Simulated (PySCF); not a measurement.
Gas-phase reaction: CH3GeH3 + 3 C3H4 (propyne) → Ge(CH3)4 + 2 C3H3 (propargyl)

Method: PySCF energies (xtb for GFN2) plus ideal-gas RRHO corrections (1 bar). † marks an energy on the PBE0/def2-TZVP geometry and frequencies; other levels use their own. CCSD(T) freezes the core. 6-31G* has spherical d functions here. Open shells (unrestricted): C3H3 (propargyl) (multiplicity 2); the rest are closed-shell singlets. GFN2 has no spin-polarisation term. B3LYP is the form with VWN-RPA correlation. Ge: all electrons, no relativistic terms. CCSD(T) isn't extrapolated to the basis-set limit. The harmonic model lacks anharmonicity and excited electronic states, which grow with temperature; levels with a mode under 35 cm⁻¹ are left out. Internal rotation in CH3GeH3, Ge(CH3)4 is treated as a harmonic vibration of one conformer, which makes the entropy rough. Warning, large T1 diagnostic: C3H3 (propargyl) (CCSD(T)/def2-SVP†). Warning, spin contamination: C3H3 (propargyl) (CCSD(T)/def2-SVP†, HF/6-31G*).

```
level              ΔE electronic, kJ  ΔH°(298 K), kJ  ΔS°(298 K), J/K  ΔG°(1200 K), kJ
-----------------  -----------------  --------------  ---------------  ---------------
B3LYP/def2-TZVP†                 -18             -12             -124              118
CCSD(T)/def2-SVP†                  9              16             -124              145
GFN2-xTB                         176             185             -116              305
HF/6-31G*                        -93             -96             -120               24
PBE0/def2-SVP†                   -52             -46             -124               84
PBE0/def2-TZVP                   -53             -46             -124               84
LDA/def2-TZVP†                   -43             -36             -124               94
```
ΔH° is lowest at HF/6-31G* and highest at GFN2-xTB. No reference value is set beside these.
